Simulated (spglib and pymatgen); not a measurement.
**Er$_{12}$(ReC$_{3}$)$_{5}$ structure problem**

A powder of Er₁₂(ReC₃)₅ is hexagonal.

Simulated powder pattern, Co Kα, λ = 1.79026 Å (kinematic, ideal powder, no thermal factors, no anomalous dispersion; the 18 strongest lines at most, above 1 %, up to 2θ = 90°):

```tsv
2θ (°)	I/Imax (%)
19.32	5.3
23.36	6.0
36.35	100
39.83	22
40.88	40
41.66	35
44.63	14
46.14	7.5
52.70	6.0
57.13	7.2
59.79	27
65.71	5.3
69.20	6.2
69.33	5.5
72.57	15
75.96	5.4
76.09	5.5
82.53	8.1
```

Question: What lattice and cell parameters give these lines?

Answer: Centring P, a = b = 10.6716 Å, c = 5.0340 Å, α = β = 90.00°, γ = 120.00°. Lines: 19.32° (1 1 -2 0), 23.36° (1 0 -1 1), 36.35° (2 1 -3 1), 39.83° (3 0 -3 1), 40.88° (3 1 -4 0), 41.66° (0002), 44.63° (2 2 -4 1), 46.14° (3 1 -4 1), 52.70° (4 1 -5 0), 57.13° (4 1 -5 1), 59.79° (3 1 -4 2), 65.71° (4 2 -6 1), 69.20° (5 1 -6 1), 69.33° (4 1 -5 2), 72.57° (2 1 -3 3), 75.96° (4 3 -7 1), 76.09° (3 3 -6 2), 82.53° (6 1 -7 1). The structure behind the pattern has space group P-62m (No. 189); the lines alone need not fix it.

The structure is the DFT-relaxed one (GGA, GGA+U or r2SCAN) of Materials Project entry mp-1203313. (spglib and pymatgen; tolerance 0.01 Å.)
